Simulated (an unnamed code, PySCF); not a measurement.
Gas-phase reaction (SMILES): c1ccncc1 [pyridine] + 5 C (CH4) + N (NH3) -> 2 C=C (C2H4) [ethene] + C=N (CH3N) + 2 CC (C2H6) [ethane] + CN (CH5N) [methanamine]; bond separation energy.

Geometries: B3LYP-D3(BJ)/def2-TZVP minima from the unnamed code. Correlated levels leave the core frozen unless marked. No spin-orbit coupling. Non-relativistic. CBS marks a two-point X^-3 extrapolation of the correlation energy; Hartree-Fock from the larger set. The bracket is a focal-point correction in the basis named. Unstable Hartree-Fock reference: c1ccncc1. Thermal terms are rigid-rotor harmonic-oscillator values from B3LYP-D3(BJ) frequencies (unnamed code or PySCF) at 298.15 K and 1 atm. 1 Eh = 627.5095 kcal/mol.

```tsv
species	E, RI-MP2/CBS(cc-pVTZ,cc-pVQZ)+[CCSD(T)-MP2]/cc-pVTZ (unnamed code) (Eh)	E, PBE0-D4/def2-TZVPD (unnamed code + dftd4) (Eh)	H - E (Eh)	G - E (Eh)
c1ccncc1	-247.95518	-248.08479	0.09386	0.06191
C (CH4)	-40.46125	-40.47492	0.04840	0.02728
C=C (C2H4)	-78.47961	-78.51403	0.05494	0.03009
C=N (CH3N)	-94.52169	-94.55206	0.04365	0.01788
CC (C2H6)	-79.71807	-79.75255	0.07887	0.05302
CN (CH5N)	-95.75026	-95.78053	0.06816	0.04085
N (NH3)	-56.50668	-56.51535	0.03799	0.01614
```

Work out ΔE and ΔH, ΔG, ΔS and the equilibrium constant at 298.15 K at the first level, then ΔH at the second.


1. ΔE = [2×(-78.47961) + (-94.52169) + 2×(-79.71807) + (-95.75026)] - [(-247.95518) + 5×(-40.46125) + (-56.50668)] = 0.10080 Eh = 63.3 kcal/mol at RI-MP2/CBS(cc-pVTZ,cc-pVQZ)+[CCSD(T)-MP2]/cc-pVTZ.
2. The terms H - E add up to 0.00558 Eh, so ΔH = (0.10080 + (0.00558))×627.5095 = 66.8 kcal/mol.
3. The terms G - E add up to 0.01050 Eh, so ΔG = 69.8 kcal/mol, and ΔS = (0.00558 - (0.01050))×627509.5/298.15 = -10.4 cal/(mol K).
4. log10 K = -ΔG/(RT ln 10) = -51.2, with RT ln 10 = 1.3642 kcal/mol.
5. At PBE0-D4/def2-TZVPD the same steps give ΔE = 68.4 and ΔH = 71.9 kcal/mol, a shift of +5.1 from the first level.
6. Tabulated enthalpies of formation (c1ccncc1 33.6 kcal/mol, G2/97 table; C (CH4) -17.8 kcal/mol, ATcT 1.112; C=C (C2H4) 12.6 kcal/mol, ATcT 1.112; C=N (CH3N) 21.2 kcal/mol, ATcT 1.112; CC (C2H6) -20.0 kcal/mol, ATcT 1.112; CN (CH5N) -5.0 kcal/mol, ATcT 1.112; N (NH3) -10.9 kcal/mol, ATcT 1.112) give ΔH = 67.7, so the errors are -0.9 and +4.2 kcal/mol; the tables hold anharmonic motion, scalar relativity, which both levels lack, and core correlation, which the frozen-core level lacks. G2/97 and CRC values are older and not checked against later work.
